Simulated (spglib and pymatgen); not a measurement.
Simulated powder pattern, Cu Kα, λ = 1.54184 Å (kinematic, ideal powder, no thermal factors, no anomalous dispersion; the 14 strongest lines at most, above 1 %, up to 2θ = 90°):

```
2θ (°)  I/Imax (%)
------  ----------
21.70           20
25.32          100
27.55           30
30.16           20
31.40           44
31.57           26
35.49           70
38.93           22
43.18           51
47.38           22
48.47           24
50.72           31
51.99           21
74.00           19
```

Question: Pick the candidate that matches the pattern.
(A) Ba2Fe2S2OF2, I4/mmm (No. 139), a = b = 4.1901 Å, c = 19.4266 Å, α = β = γ = 90.00°
(B) Sr2Fe2S2OF2, I4/mmm (No. 139), a = b = 4.0957 Å, c = 18.2218 Å, α = β = γ = 90.00°
(C) Ba2Fe2Se2OF2, I4/mmm (No. 139), a = b = 4.2658 Å, c = 19.9466 Å, α = β = γ = 90.00°

Answer: A, Ba2Fe2S2OF2, I4/mmm (No. 139), a = b = 4.1901 Å, c = 19.4266 Å, α = β = γ = 90.00°

Other candidates: Sr2Fe2S2OF2, DFT-relaxed, Materials Project mp-549237; Ba2Fe2Se2OF2, DFT-relaxed, Materials Project mp-549058.

The structure is the DFT-relaxed one (GGA, GGA+U or r2SCAN) of Materials Project entry mp-551403. Analysis: spglib and pymatgen, 0.01 Å.
